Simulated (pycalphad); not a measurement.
**Freezing of Al-Zn-Sn alloys with rising Sn**

All values are pycalphad results on the COST 507 light-alloy database (1999) (1 atm), not direct measurements. These are 1990s assessments: newer ones move some temperatures and phases. Amounts are mole fractions of atoms.

Scheil-Gulliver runs (no diffusion in the solid, steps of 2 K) beside full equilibrium.

```json
[
 {"alloy": "Al-0.21Zn-6.56Sn (at.%)", "liquidus (K)": "899", "Scheil, half solid (K)": "880", "Scheil, 80 % solid (K)": "860", "Scheil, invariant end (K)": "471", "liquid left at that end": "0.01", "equilibrium solidus (K)": "501"},
 {"alloy": "Al-0.21Zn-9.84Sn (at.%)", "liquidus (K)": "…", "Scheil, half solid (K)": "…", "Scheil, 80 % solid (K)": "…", "Scheil, invariant end (K)": "471", "liquid left at that end": "0.01", "equilibrium solidus (K)": "501"},
 {"alloy": "Al-0.21Zn-13.12Sn (at.%)", "liquidus (K)": "880", "Scheil, half solid (K)": "864", "Scheil, 80 % solid (K)": "804", "Scheil, invariant end (K)": "471", "liquid left at that end": "0.01", "equilibrium solidus (K)": "501"}
]
```

Question: What belongs in the gaps?

Answer: 
- Al-0.21Zn-9.84Sn (at.%), liquidus (K): 888
- Al-0.21Zn-9.84Sn (at.%), Scheil, half solid (K): 870
- Al-0.21Zn-9.84Sn (at.%), Scheil, 80 % solid (K): 844
